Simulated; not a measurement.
Checking a run of the unnamed code on CoAg2SnTe4 (P1, 8 atoms in the cell). The aim is a self-consistent single point with DFT, PBE, plane waves, default PAW files.

Input:

Input for the unnamed code:
```yaml
# CoAg2SnTe4
crystal:
  lattice:
    - [-3.204142, 3.204142, 6.293851]
    - [3.204142, -3.204142, 6.293851]
    - [3.204142, 3.204142, -6.293851]
  atoms:
    - { symbol: Ag, position: [0.250086, 0.751099, 0.499874] }
    - { symbol: Ag, position: [0.752418, 0.252781, 0.504295] }
    - { symbol: Co, position: [-0.000454, -0.000812, -0.002313], spin: 3.0 }
    - { symbol: Te, position: [0.378141, 0.890324, 0.003894] }
    - { symbol: Te, position: [0.111893, 0.111277, 0.487780] }
    - { symbol: Te, position: [0.621616, 0.624158, 0.508234] }
    - { symbol: Te, position: [0.881918, 0.373628, -0.005950] }
    - { symbol: Sn, position: [0.504383, 0.497544, 0.004186] }
basis:
  ecutwfc: 145.0
kpoints:
  mp_grid:
    grid: [2, 2, 3]
hamiltonian:
  xc: pbe
  pseudopotentials:
    kind: paw
magnetization:
  spin_polarized: true
scf:
  occupations:
    method: cold
    width: 0.1
output:
  forces: true
  eigenvalues: true
  stress: true
```

Output (repeated stretches shortened):

```
WARN basis.ecutwfc = 145 eV is below the records' recommended cutoff, and the density's cutoff is lower with it unless basis.ecutrho_ratio is high enough to …
WARN dft: RAYON_NUM_THREADS=1 ignored (pool sized by the plan → 1); use --threads N
Pseudopotentials: kind: paw
Pseudopotential: Ag, paw, valence charge 19
Pseudopotential: Co, paw, valence charge 17
Pseudopotential: Te, paw, valence charge 16
Pseudopotential: Sn, paw, valence charge 14
Crystal: 8 atoms, lattice volume = 258.464 Å³
Basis set: ecut = 145 eV, 1033 PW (Γ), exchange–correlation on 64×64×64 points (8 copies of the dense FFT grid, shifted against one another)
Bands: 82, of which v1, the nominal top of the filled ones, is band 67 counted from 1 (66 counted from 0)
Symmetry: 1 space group operations
Space group: P1 (ITA 1), of the structure as read, at distance tolerance 6.4e-5 Å
Magnetic group: BNS 1.1 (UNI 1), of the structure as read, at distance tolerance 6.4e-5 Å
k-points: 8 of 12 (time reversal used)
Initial density: superposition of atomic densities (chi_scale 0.1, normalization cell)
Starting moments: Σ|m| = 3 μB on 1 of 8 sites
Initial wavefunctions: pseudopotential atomic-orbital guess
Eigensolver: davidson
Functional: x = pbe(κ = 0.804, μ = 0.2195149727645171), c = pbe(β = 0.06672455060314922)
SCF iter   1: F=—  HF=-53823.886268 eV  |F-HF|=—  |Δ(HF+E_count)|=         —  Δρ=2.35e-1 (↑2.35e-1 ↓2.01e-1)  dr2=2.99e2  dr2_m=1.70e0  M=3.035 μB ∫|m|=3.614 μB  β_m=0.30  ethr=3.10e-3  ⟨swp⟩=6.0  Hψ=4619  notcnv=0
Mixer restart at iter 1: flushing history
all-band conjugate gradients solve this SCF's bands
preconditioner: auto → Kerker (q_TF=auto, 2.442 Å⁻¹)
   [... lines left out ...]
SCF iter  19: F=—  HF=-53678.004446 eV  |F-HF|=—  |Δ(HF+E_count)|=   3.63e-8  S|Δr|=    0.00e0  Δρ=3.59e-6 (↑8.02e-7 ↓3.59e-6)  dr2=4.58e-8  dr2_m=8.35e-9  M=1.969 μB ∫|m|=2.101 μB  β_m=0.98  ethr=7.52e-11  ⟨swp⟩=9.9  Hψ=4522  notcnv=0
SCF iter  20: F=-53678.004446 eV  HF=-53678.004446 eV  |F-HF|=8.80e-9  |Δ(HF+E_count)|=   7.42e-9  S|Δr|=    0.00e0  Δρ=2.21e-6 (↑4.77e-7 ↓2.21e-6)  dr2=1.51e-8  dr2_m=3.45e-9  M=1.969 μB ∫|m|=2.101 μB  ethr=3.45e-11  ⟨swp⟩=3.0  Hψ=2554  notcnv=0
SCF 1 converged in 20 iterations: F = -53678.004446 eV  dr2 = 1.51e-8
Stability not checked (fill_not_monotonic)
Magnetization: 1.9687 μB (67.4843 up, 65.5157 down)
Absolute magnetization: 2.1017 μB (∫|ρ↑−ρ↓|, with the PAW one-centre terms)
Spin contamination: 0.0681 ħ² per cell (⟨S²⟩ above its minimum at these occupations)
Per-site moments (μB) at R_I (Å): [(0.023707084569622866, 1.1124783575655277), (0.023494410322498792, 1.1066257571527478), (1.156608524076612, 1.1394761795921127), (0.08520405159092752, 1.118845738726961), (0.0879081434764769, 1.1124783575655277), [...]
   [... lines left out ...]
Free energy (F): -53678.004446 eV
Fermi energy:    6.979216 eV
   [... lines left out ...]
  atom   8  Sn     0.10899340    -0.56963839    -0.18438807
--- Stress (GPa, compression-positive) ---
       -0.081163      -3.846141       0.453546
       -3.846140       0.190200       0.997575
        0.453545       0.997574       2.626939
  P = ⅓ Tr σ = 0.9120 GPa (9.120 kbar)
  The stress holds the Pulay correction. Without it, at fixed plane waves, as pw.x and ABINIT print it: P = -1203.7039 GPa
```

Q: Can these results be used? Check the input.

A: The run is not sound. The fault is a basis or grid far too coarse for these potentials. Far below the cutoff that the potentials were made for, the basis cannot represent the orbitals near the nuclei, and energies, forces and above all the stress go wrong. To fix it, restore the cutoff that the potentials need and check convergence. The run converged in 20 iterations without an error; against the sound input the free energy goes up by 71.6 eV/atom, the pressure goes from 0.07 to 0.91 GPa, the largest force goes from 1.146 to 2.566 eV/Å and the size of the net moment goes from 0.32 to 0.25 μB/atom. At a fixed set of plane waves, without the program's Pulay estimate, the pressure is -1203.70 GPa against 0.04 GPa.

An input that runs soundly differs in these lines (not the only fix; some lines may just follow from the change or write a value another way):
```diff
-basis:
-  ecutwfc: 145.0
-    width: 0.1
+    width: 0.1 eV
```

With that input, the run converged in 20 iterations: free energy E − TS (on the zero of these files) -54251.1738 eV; Fermi level (on the code's own zero) 7.80 eV; pressure 0.07 GPa; largest force (vector length) 1.146 eV/Å; size of the cell's spin moment 2.57 μB (DFT, PBE, plane waves, default PAW files).

On the sound input: the starting cell was generated: these elements placed on a structure prototype, without a prior relaxation; it need not be a known phase or ordering of this composition. Its atoms were displaced at random. Spin-orbit coupling is off. With one magnetic atom in the cell only a parallel order is possible. Forces in this geometry exceed 1 eV/Å. The unnamed code's pressure includes its estimate of the finite-basis (Pulay) stress. Without a gap this mesh is coarse (it stands for a supercell whose shortest vector is 15 Å).
